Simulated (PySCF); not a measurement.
Gas-phase reaction: 4 Sn(OH)₂ = 3 SnO₂ + SnH₄ + 2 H₂O

Computed with PySCF and rigid-rotor harmonic-oscillator thermochemistry at 1 bar. † marks an energy on the PBE0/def2-TZVP geometry and frequencies; other levels use their own. MP2 and CCSD(T) freeze the core. All species are closed-shell singlets. Sn: scalar-relativistic def2 core potential, no spin-orbit coupling. Sn(OH)₂, SnO₂: computed as isolated molecules; such fragments, hydroxides, amides, oligomers or adducts are transient or little studied in the gas. MP2 isn't extrapolated to the basis-set limit; its ΔH°(298 K) is 1251.1 kJ in def2-SVP and 1240.5 kJ in def2-TZVPP. CCSD(T) isn't extrapolated to the basis-set limit; its ΔH°(298 K) is 1305.1 kJ in def2-SVP and 1271.5 kJ in def2-TZVPP. The harmonic model lacks anharmonicity and excited electronic states, which grow with temperature; levels with a mode under 35 cm⁻¹ are left out. Internal rotation in Sn(OH)₂ is treated as a harmonic vibration of one conformer, which makes the entropy rough. Warning, large T1 diagnostic: SnO₂ (CCSD(T)/def2-TZVPP†).

ΔH° and ΔS° at 298 K: CCSD(T)/def2-TZVPP† 1271 kJ, 194 J/K; HF/def2-TZVP† 1580 kJ, 194 J/K; M06-2X/def2-TZVP† 1456 kJ, 194 J/K; MP2/def2-SVP† 1251 kJ, 194 J/K; MP2/def2-TZVPP† 1241 kJ, 194 J/K; PBE/def2-SVP 1282 kJ, 199 J/K.

With the heat capacities included, give log10 K (1 bar) at 600, 800, 1600, 1800, 2000 K from CCSD(T)/def2-TZVPP†, HF/def2-TZVP†, M06-2X/def2-TZVP†, MP2/def2-SVP†, MP2/def2-TZVPP†, PBE/def2-SVP.


| T (K) | CCSD(T)/def2-TZVPP† | HF/def2-TZVP† | M06-2X/def2-TZVP† | MP2/def2-SVP† | MP2/def2-TZVPP† | PBE/def2-SVP |
|---|---|---|---|---|---|---|
| 600 | -100.8 | -127.6 | -116.8 | -99.0 | -98.1 | -101.5 |
| 800 | -73.3 | -93.4 | -85.4 | -72.0 | -71.3 | -73.7 |
| 1600 | -32.3 | -42.4 | -38.3 | -31.6 | -31.3 | -32.3 |
| 1800 | -27.8 | -36.7 | -33.1 | -27.2 | -26.9 | -27.7 |
| 2000 | -24.1 | -32.2 | -28.9 | -23.6 | -23.3 | -24.1 |
